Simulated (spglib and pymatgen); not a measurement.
Space group C2/c (No. 15); a = 17.541 Å, b = 5.880 Å, c = 11.466 Å, α = γ = 90.00°, β = 104.88°

| atom | site | symmetry | x | y | z |
|---|---|---|---|---|---|
| Na | 8f | 1 | 0.2884 | 0.2716 | 0.2340 |
| Te | 8f | 1 | 0.0941 | 0.2154 | 0.0987 |
| Te | 8f | 1 | 0.1570 | 0.3293 | 0.4363 |
| W | 4e | 2 | 0.0000 | 0.6600 | 0.2500 |
| O | 8f | 1 | 0.3889 | 0.1058 | 0.1619 |
| O | 8f | 1 | 0.2408 | 0.0743 | 0.5708 |
| O | 8f | 1 | 0.1628 | 0.4830 | 0.0896 |
| O | 8f | 1 | 0.1590 | 0.1524 | 0.2548 |
| O | 8f | 1 | 0.0116 | 0.3808 | 0.1360 |
| O | 8f | 1 | 0.0238 | 0.1433 | 0.6425 |

### Question
Do the factor-group analysis of the Γ-point phonons.

### Answer
Point group 2/m, 38 atoms in the primitive cell, 114 modes. Γ = 28Ag + 29Bg + 28Au + 29Bu. Acoustic: Au + 2Bu. IR active: 27Au + 27Bu. Raman active: 28Ag + 29Bg. Silent: none. (Labels as in phonopy's character tables, standard setting.)

### Question
Which tensor components does the point group allow?

### Answer
| Item | Value |
|---|---|
| Point group | 2/m |
| Centre of inversion | yes |
| Chiral (Sohncke) group | no |
| Spontaneous polarisation | forbidden |
| Dielectric tensor | 4 independent; non-zero ε11, ε22, ε33, ε13 |
| Piezoelectric tensor | all zero |
| Elastic tensor | 13 independent; non-zero C11, C12, C13, C15, C22, C23, C25, C33, C35, C44, C46, C55, C66 |

(Cartesian frame: b along y, a along x; Voigt indices.)

The structure is the DFT-relaxed one (GGA, GGA+U or r2SCAN) of Materials Project entry mp-541917. Worked out with spglib and pymatgen to 0.01 Å.
